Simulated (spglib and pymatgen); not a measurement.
MnVSbO$_{6}$ structure problem

The cell below is in an arbitrary setting: basis, origin, orientation and order of atoms are not standard.

```cif
data_Mn4O24Sb4V4
_chemical_formula_sum 'Mn4 O24 Sb4 V4'
_space_group_name_H-M_alt 'P 1'
_space_group_IT_number 1
_cell_length_a 18.16740
_cell_length_b 5.03375
_cell_length_c 18.08718
_cell_angle_alpha 90.000
_cell_angle_beta 21.979
_cell_angle_gamma 106.086
loop_
_space_group_symop_operation_xyz
  'x, y, z'
loop_
_atom_site_label
_atom_site_type_symbol
_atom_site_fract_x
_atom_site_fract_y
_atom_site_fract_z
_atom_site_occupancy
Mn1 Mn 0.10500 0.41820 0.34778 1
Mn2 Mn 0.98830 0.80150 0.84778 1
Mn3 Mn 0.98830 0.80150 0.34778 1
Mn4 Mn 0.10500 0.41820 0.84778 1
O1 O 0.99563 0.98321 0.60353 1
O2 O 0.33913 0.01453 0.09851 1
O3 O 0.88399 0.00485 0.14405 1
O4 O 0.61677 0.23763 0.14405 1
O5 O 0.47653 0.59739 0.05151 1
O6 O 0.84059 0.51599 0.09705 1
O7 O 0.47653 0.98207 0.55151 1
O8 O 0.58617 0.72499 0.10353 1
O9 O 0.84059 0.79159 0.59705 1
O10 O 0.25271 0.70371 0.59851 1
O11 O 0.09767 0.23649 0.09203 1
O12 O 0.75417 0.92957 0.09705 1
O13 O 0.25271 0.42811 0.09851 1
O14 O 0.20931 0.83017 0.05151 1
O15 O 0.50713 0.14595 0.09203 1
O16 O 0.88399 0.38953 0.64405 1
O17 O 0.09767 0.58525 0.59203 1
O18 O 0.20931 0.21485 0.55151 1
O19 O 0.61677 0.62231 0.64405 1
O20 O 0.33913 0.29013 0.59851 1
O21 O 0.99563 0.63445 0.10353 1
O22 O 0.58617 0.07375 0.60353 1
O23 O 0.75417 0.20517 0.59705 1
O24 O 0.50713 0.49471 0.59203 1
Sb1 Sb 0.32770 0.14090 0.34778 1
Sb2 Sb 0.76560 0.07880 0.84778 1
Sb3 Sb 0.76560 0.07880 0.34778 1
Sb4 Sb 0.32770 0.14090 0.84778 1
V1 V 0.64925 0.46245 0.84778 1
V2 V 0.44405 0.75725 0.84778 1
V3 V 0.44405 0.75725 0.34778 1
V4 V 0.64925 0.46245 0.34778 1
```

**Question.** Determine the space group and list the independent atoms.

**Answer.** Orthorhombic, point group mmm, Pearson symbol oP36; the primitive cell holds 36 atoms. Sites, in one of the equivalent choices of origin:

Space group Pbcn (No. 60); a = 4.7361 Å, b = 17.4561 Å, c = 5.0338 Å, α = β = γ = 90.00°

```csv
atom,site,symmetry,x,y,z
Mn,4c,.2.,0.0000,0.4417,0.2500
V,4c,.2.,0.0000,0.1026,0.2500
Sb,4c,.2.,0.0000,0.2189,0.7500
O,8d,1,0.2442,0.2047,0.4244
O,8d,1,0.2963,0.3664,0.4423
O,8d,1,0.2507,0.0432,0.3878
```

Structure: Materials Project mp-510305, relaxed with DFT. By spglib and pymatgen, symprec 0.01 Å.
